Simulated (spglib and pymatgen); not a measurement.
```
RbPH2O4
1.0
    0.00000     5.37896     3.61157
    5.35342     0.00000     3.61157
    5.35342     5.37896     0.00000
Rb H P O
2 4 2 8
Cartesian
  5.35342   5.37896   1.69563
  2.67671   2.68948   3.50142
  3.41634   5.82025   4.46159
  7.29049   4.93767   4.46159
  4.61379   8.50973   2.65580
  6.09304   2.24819   2.65580
  5.35342   5.37896   5.42790
  2.67671   2.68948   0.01055
  6.81233   2.99931   2.67401
  3.89450   7.75861   2.67401
  6.57121   5.68879   4.47979
  4.13562   5.06913   4.47979
  2.36728   1.45028   0.81130
  2.98613   3.92868   0.81130
  0.30943   4.13976   2.61709
  5.04399   1.23920   2.61709
```

### Question
Compute the reciprocal basis b1, b2, b3 (a_i·b_j = 2π δ_ij).

### Answer
rows in 1/Å:
```
-0.5868   0.5841   0.8699
 0.5868  -0.5841   0.8699
 0.5868   0.5841  -0.8699
```

Zone volume 1.193 Å⁻³.

### Question
Reduce the Γ-centred 10×10×10 Monkhorst–Pack mesh by symmetry and time reversal: how many points are left?

### Answer
171 of 1000.

Structure: Materials Project mp-23667, relaxed with DFT. Analysis: spglib and pymatgen, 0.01 Å.
